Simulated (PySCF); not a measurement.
Gas-phase reaction: 3 H3SiCCH ⇌ c-Si3H6 + 6 CH

Method: PySCF energies (xtb for GFN2) plus ideal-gas RRHO corrections (1 bar). † marks an energy on the PBE0/def2-TZVP geometry and frequencies; other levels use their own. 6-31G* has spherical d functions here. Open shells (unrestricted): CH (multiplicity 2, electronic degeneracy 4); the rest are closed-shell singlets. GFN2 has no spin-polarisation term. Spin-orbit splitting is ignored; it lowers the true energy and changes the entropy of CH. B3LYP is the form with VWN-RPA correlation. c-Si3H6: computed as isolated molecules; such fragments, hydroxides, amides, oligomers or adducts are transient or little studied in the gas. The harmonic model lacks anharmonicity and excited electronic states, which grow with temperature; levels with a mode under 35 cm⁻¹ are left out. Warning, spin contamination: CH (B3LYP/def2-TZVP†, BLYP/def2-TZVP†, PBE/def2-TZVP†, PBE0/def2-SVP†, r2SCAN/def2-TZVP†, LDA/def2-TZVP†, ωB97M-V/def2-TZVP†, ωB97X-V/def2-TZVP†).

```tsv
level	ΔE electronic, kJ	ΔH°(298 K), kJ	ΔS°(298 K), J/K	ΔG°(1600 K), kJ
B3LYP/6-31G*	3157	3072	599	2086
B3LYP/def2-TZVP†	3162	3079	600	2090
BLYP/def2-TZVP†	3170	3087	600	2098
GFN2-xTB	3865	3785	597	2810
PBE/def2-TZVP†	3280	3197	600	2208
PBE0/def2-SVP†	3232	3149	600	2160
r2SCAN/def2-TZVP†	3204	3120	600	2132
LDA/def2-TZVP†	3663	3579	600	2590
ωB97M-V/def2-TZVP†	3209	3126	600	2137
ωB97X-V/def2-TZVP†	3169	3086	600	2097
```
ΔH° is lowest at B3LYP/6-31G* and highest at GFN2-xTB. No reference value is set beside these.
